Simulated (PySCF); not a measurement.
Gas-phase reaction: 3 In(CH₃)₃.NH₃ → 3 In(CH₃)₂NH₂ + 6 H + C₃H₆ (cyclic)

Computed with PySCF and rigid-rotor harmonic-oscillator thermochemistry at 1 bar. † marks an energy on the PBE0/def2-TZVP geometry and frequencies; other levels use their own. MP2 freezes the core. Open shells (unrestricted): H (multiplicity 2); the rest are closed-shell singlets. B3LYP is the form with VWN-RPA correlation. In: scalar-relativistic def2 core potential, no spin-orbit coupling. Adducts (In(CH₃)₃.NH₃) have no counterpoise correction, and HF, PBE, BLYP, B3LYP and PBE0 lack dispersion. In(CH₃)₃.NH₃, In(CH₃)₂NH₂: computed as isolated molecules; such fragments, hydroxides, amides, oligomers or adducts are transient or little studied in the gas. MP2 isn't extrapolated to the basis-set limit.

```
level               ΔH°(298 K), kJ
------------------  --------------
B3LYP/def2-TZVP†              1576
BLYP/def2-TZVP†               1530
HF/def2-TZVP†                 1265
M06-2X/def2-TZVP†              ___
MP2/def2-TZVPP†                ___
PBE0/def2-SVP†                1568
PBE0/def2-TZVP                1542
r2SCAN/def2-TZVP†              ___
ωB97M-V/def2-TZVP†            1610
ωB97X-V/def2-TZVP†             ___
```

**Question.** Fill in the missing entries.

**Answer.** 
- M06-2X/def2-TZVP†, ΔH°(298 K), kJ: 1581
- MP2/def2-TZVPP†, ΔH°(298 K), kJ: 1551
- r2SCAN/def2-TZVP†, ΔH°(298 K), kJ: 1582
- ωB97X-V/def2-TZVP†, ΔH°(298 K), kJ: 1591
